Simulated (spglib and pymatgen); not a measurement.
TiAs2: a form to analyse

```yaml
crystal:
  lattice:
    - [8.94080, 0.00000, 0.00000]
    - [0.00000, 13.24081, 0.00000]
    - [0.00000, 0.00000, 3.49239]
  atoms:
    - { symbol: Ti, position: [0.67267, 0.99269, 0.00000] }
    - { symbol: Ti, position: [0.32733, 0.00731, 0.00000] }
    - { symbol: Ti, position: [0.17267, 0.50731, 0.50000] }
    - { symbol: Ti, position: [0.82733, 0.49269, 0.50000] }
    - { symbol: Ti, position: [0.51799, 0.24737, 0.00000] }
    - { symbol: Ti, position: [0.48201, 0.75263, 0.00000] }
    - { symbol: Ti, position: [0.01799, 0.25263, 0.50000] }
    - { symbol: Ti, position: [0.98201, 0.74737, 0.50000] }
    - { symbol: As, position: [0.48802, 0.90028, 0.50000] }
    - { symbol: As, position: [0.51198, 0.09972, 0.50000] }
    - { symbol: As, position: [0.98802, 0.59972, 0.00000] }
    - { symbol: As, position: [0.01198, 0.40028, 0.00000] }
    - { symbol: As, position: [0.72453, 0.30245, 0.50000] }
    - { symbol: As, position: [0.27547, 0.69755, 0.50000] }
    - { symbol: As, position: [0.22453, 0.19755, 0.00000] }
    - { symbol: As, position: [0.77547, 0.80245, 0.00000] }
    - { symbol: As, position: [0.11375, 0.05794, 0.50000] }
    - { symbol: As, position: [0.88625, 0.94206, 0.50000] }
    - { symbol: As, position: [0.61375, 0.44206, 0.00000] }
    - { symbol: As, position: [0.38625, 0.55794, 0.00000] }
    - { symbol: As, position: [0.33262, 0.33592, 0.50000] }
    - { symbol: As, position: [0.66738, 0.66408, 0.50000] }
    - { symbol: As, position: [0.83262, 0.16408, 0.00000] }
    - { symbol: As, position: [0.16738, 0.83592, 0.00000] }
```

### Question
Write the same structure as an XYZ file.

### Answer

```xyz
24
Lattice="8.9408 0.0000 0.0000 0.0000 13.2408 0.0000 0.0000 0.0000 3.4924" Properties=species:S:1:pos:R:3 pbc="T T T"
Ti     6.0142    13.1440     0.0000
Ti     2.9266     0.0968     0.0000
Ti     1.5438     6.7172     1.7462
Ti     7.3970     6.5236     1.7462
Ti     4.6312     3.2754     0.0000
Ti     4.3096     9.9654     0.0000
Ti     0.1608     3.3450     1.7462
Ti     8.7800     9.8958     1.7462
As     4.3633    11.9204     1.7462
As     4.5775     1.3204     1.7462
As     8.8337     7.9408     0.0000
As     0.1071     5.3000     0.0000
As     6.4779     4.0047     1.7462
As     2.4629     9.2361     1.7462
As     2.0075     2.6157     0.0000
As     6.9333    10.6251     0.0000
As     1.0170     0.7672     1.7462
As     7.9238    12.4736     1.7462
As     5.4874     5.8532     0.0000
As     3.4534     7.3876     0.0000
As     2.9739     4.4479     1.7462
As     5.9669     8.7930     1.7462
As     7.4443     2.1726     0.0000
As     1.4965    11.0683     0.0000
```

The structure is the DFT-relaxed one (GGA, GGA+U or r2SCAN) of Materials Project entry mp-604647. (spglib and pymatgen; tolerance 0.01 Å.)
